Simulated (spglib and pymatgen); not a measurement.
## Rb2PdC2 in P-3m1

Space group P-3m1 (No. 164); a = b = 5.3887 Å, c = 5.2719 Å, α = β = 90.00°, γ = 120.00°

```tsv
atom	site	symmetry	x	y	z
Rb	2d	3m.	0.3333	0.6667	0.2804
Pd	1a	-3m.	0.0000	0.0000	0.0000
C	2c	3m.	0.0000	0.0000	0.3801
```

Task: Describe the stacking of atomic layers parallel to (001) and the surface mesh of an ideal cut.

Result: Surface mesh 5.389 Å × 5.389 Å, angle 120.0°, area 25.15 Å². The stacking repeats (up to a lateral shift) every 5.272 Å. Layers (atoms within 0.1 Å grouped), per mesh:

```
layer  height (Å)  atoms  gap to next (Å)
-----  ----------  -----  ---------------
1            0.00     Rb             0.53
2            0.53      C             1.26
3            1.79      C             0.53
4            2.31     Rb             1.48
5            3.79     Pd             1.48
```

The structure is the DFT-relaxed one (GGA, GGA+U or r2SCAN) of Materials Project entry mp-10918. By spglib and pymatgen, symprec 0.01 Å.
